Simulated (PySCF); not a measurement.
Input file for PySCF: R-B3LYP/3-21G on C3H7F (SMILES CCCF), a point of a torsion scan.

```python
from pyscf import gto, scf, dft, mp
from pyscf.data.elements import chemcore

mol = gto.M(
    atom='''
    C    -1.27696437   -0.22609262   -0.05223722
    C    -0.01798444    0.63546034   -0.03099869
    C     1.26731959   -0.19976827    0.10689060
    F     1.00175209   -1.54561143    0.18130699
    H    -1.36160033   -0.80182998    0.86585241
    H    -2.15579042    0.40603263   -0.15060348
    H    -1.25069325   -0.92054672   -0.88804387
    H     0.03125435    1.21842258   -0.95190057
    H    -0.07966966    1.33735900    0.80198597
    H     1.81545698    0.04792803    1.02137621
    H     1.92782652   -0.07256938   -0.75660314
    ''',
    basis='3-21g',
    charge=0, spin=0, verbose=3, max_memory=1800)
mf = dft.RKS(mol, xc='b3lyp')
mf.conv_tol = 1e-8
mf.max_cycle = 100
mf.kernel()
if not mf.converged:
    mf = mf.newton().run(mf.mo_coeff, mf.mo_occ)
```

It printed:

```
converged SCF energy = -217.180163990093
```

The run converged.

Cost: about 2.5 core-seconds (a rough figure).
